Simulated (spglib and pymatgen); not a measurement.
Ca3AlSb3: a form to analyse

This cell was written in a non-standard basis with a shifted origin.

```
Ca3AlSb3
1.0
   10.24046     6.73165    -4.14929
   -4.07420    -7.68567    17.81989
   -2.68045   -11.26590    15.45124
Al Ca Sb
4 12 12
Cartesian
  5.25799  -5.08883  16.81352
 -0.57001  -8.03016  17.83008
  2.85201  -3.27694   8.35898
 -1.56045  -7.06726  11.49172
  3.73171  -7.61435  15.43263
  5.84986  -5.18206  13.00255
 -3.86964 -15.11490  26.59713
 -2.29101  -9.44029  14.64869
 -1.24061 -11.25354  22.30763
  5.51176   1.45749   2.76790
 -0.88985  -3.84389   7.01417
  2.59824  -9.82327  22.40460
  1.73918   0.01747   2.72466
  2.26014  -3.18372  12.16995
  0.16055  -5.65713  14.67310
  4.37829  -0.75142   9.73987
  7.73779   0.81435   5.04984
 -2.95069  -6.23902  13.72193
  0.82023  -8.85841  15.59987
  4.72468  -3.81526  10.27456
  3.96843  -6.73382  18.54113
  0.99753  -6.18303  11.66035
 -2.02382 -13.23170  24.83677
  3.38532  -4.55051  14.89794
  0.37222  -9.18012  20.12266
 -0.10664  -1.86573   4.48502
 -3.12799  -8.91439  17.66144
  4.14158  -1.63195   6.63138
```

Question: Find the space group, the conventional cell and the occupied Wyckoff positions.

Answer: Orthorhombic, point group mmm, Pearson symbol oP28; the primitive cell holds 28 atoms. Sites, in one of the equivalent choices of origin:

Space group Pnma (No. 62); a = 12.938 Å, b = 4.513 Å, c = 14.333 Å, α = β = γ = 90.00°

| atom | site | symmetry | x | y | z |
|---|---|---|---|---|---|
| Ca | 4c | .m. | 0.0593 | 0.2500 | 0.1110 |
| Ca | 4c | .m. | 0.1507 | 0.7500 | 0.4960 |
| Ca | 4c | .m. | 0.2717 | 0.2500 | 0.2796 |
| Al | 4c | .m. | 0.0676 | 0.2500 | 0.7032 |
| Sb | 4c | .m. | 0.2445 | 0.7500 | 0.1193 |
| Sb | 4c | .m. | 0.1130 | 0.2500 | 0.8894 |
| Sb | 4c | .m. | 0.0394 | 0.2500 | 0.3501 |

Coordinates from mp-18300 of the Materials Project (computed, not measured). (spglib and pymatgen; tolerance 0.01 Å.)
